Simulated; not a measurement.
Rows from a G0W0 calculation on Ba2NbGaSeO5 (double perovskite-derived) (I4mm) (G0W0 on PBEsol, plane waves, PAW; 4×4×4 mesh, 116 empty bands, screening to 48 eV), in eV. Spin-orbit coupling is left out.

```csv
row,k,band,start,Σx,Σc at the solution,Vxc
A,Γ,c1,12.816,-12.627,-3.649,-17.601
B,"(-0.500, -0.500, -0.500)",c1,11.792,-14.022,-3.493,-18.964
C,Γ,v1,10.611,-19.393,2.596,-16.739
D,"(-0.500, -0.500, -0.500)",c2,13.030,-13.092,-4.621,-19.200
E,Γ,c2,12.872,-14.027,-4.111,-19.561
F,"(-0.500, -0.500, -0.500)",v1,10.035,-18.991,2.569,-16.292
```

**Question.** Give the quasiparticle energies and the shift of each level.

The quasiparticle equation reads E = start + Σx + Σc(E) − Vxc.

```csv
row,E (eV),shift (eV)
A,14.141,+1.325
B,13.242,+1.450
C,10.553,−0.058
D,14.517,+1.487
E,14.295,+1.423
F,9.905,−0.130
```

Limits: not at the basis limit; no spin-orbit coupling.

The run (G0W0, PBEsol, Ba2NbGaSeO5, 10 atoms, k-mesh 4×4×4, cutoff 420 eV, 116 empty bands, screening cutoff 48 eV, contour deformation) took 96 s on 4 threads of Arm Neoverse V1, shared host.

[Paths, hosts, dates, memory and timing lines, banners, echoed tables and standing remarks are left out of the program output.]

[Logs are printed without paths, hosts, clocks, repeated set-up lines and the standing remarks that a program may print on its own settings, such as how far it seeks lower states.]

[Runs of the session that timed out or met a known fault of the program may be left out.]

[Cells called generated may have been cut or substituted from an entry of the Crystallography Open Database or the Materials Project.]

[Hosts, paths, dates, database ids (printed as entryN), source tags and the programs' standing remarks are cut or masked in the printed files.]
